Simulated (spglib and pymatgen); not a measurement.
```yaml
crystal:
  lattice:
    - [3.61558, 2.08746, 5.93681]
    - [-3.61558, 2.08746, 5.93681]
    - [0.00000, -4.17491, 5.93681]
  atoms:
    - { symbol: Ba, position: [0.20853, 0.20853, 0.20853] }
    - { symbol: Ba, position: [0.79147, 0.79147, 0.79147] }
    - { symbol: Cd, position: [0.00000, 0.00000, 0.00000] }
    - { symbol: B, position: [0.24363, 0.36711, 0.63247] }
    - { symbol: B, position: [0.75637, 0.63289, 0.36753] }
    - { symbol: B, position: [0.63247, 0.24363, 0.36711] }
    - { symbol: B, position: [0.36753, 0.75637, 0.63289] }
    - { symbol: B, position: [0.36711, 0.63247, 0.24363] }
    - { symbol: B, position: [0.63289, 0.36753, 0.75637] }
    - { symbol: O, position: [0.08573, 0.33610, 0.83662] }
    - { symbol: O, position: [0.91427, 0.66390, 0.16338] }
    - { symbol: O, position: [0.83662, 0.08573, 0.33610] }
    - { symbol: O, position: [0.16338, 0.91427, 0.66390] }
    - { symbol: O, position: [0.33610, 0.83662, 0.08573] }
    - { symbol: O, position: [0.66390, 0.16338, 0.91427] }
    - { symbol: O, position: [0.20215, 0.57774, 0.45759] }
    - { symbol: O, position: [0.79785, 0.42226, 0.54241] }
    - { symbol: O, position: [0.45759, 0.20215, 0.57774] }
    - { symbol: O, position: [0.54241, 0.79785, 0.42226] }
    - { symbol: O, position: [0.57774, 0.45759, 0.20215] }
    - { symbol: O, position: [0.42226, 0.54241, 0.79785] }
```

Task: Compute the reciprocal basis b1, b2, b3 (a_i·b_j = 2π δ_ij).

Result: rows in 1/Å:
```
 0.8689   0.5017   0.3528
-0.8689   0.5017   0.3528
 0.0000  -1.0033   0.3528
```

Zone volume 0.9227 Å⁻³.

Task: Reduce the Γ-centred 6×6×6 Monkhorst–Pack mesh by symmetry and time reversal: how many points are left?

Result: 40 of 216.

The structure is the DFT-relaxed one (GGA, GGA+U or r2SCAN) of Materials Project entry mp-1190588. (spglib and pymatgen; tolerance 0.01 Å.)
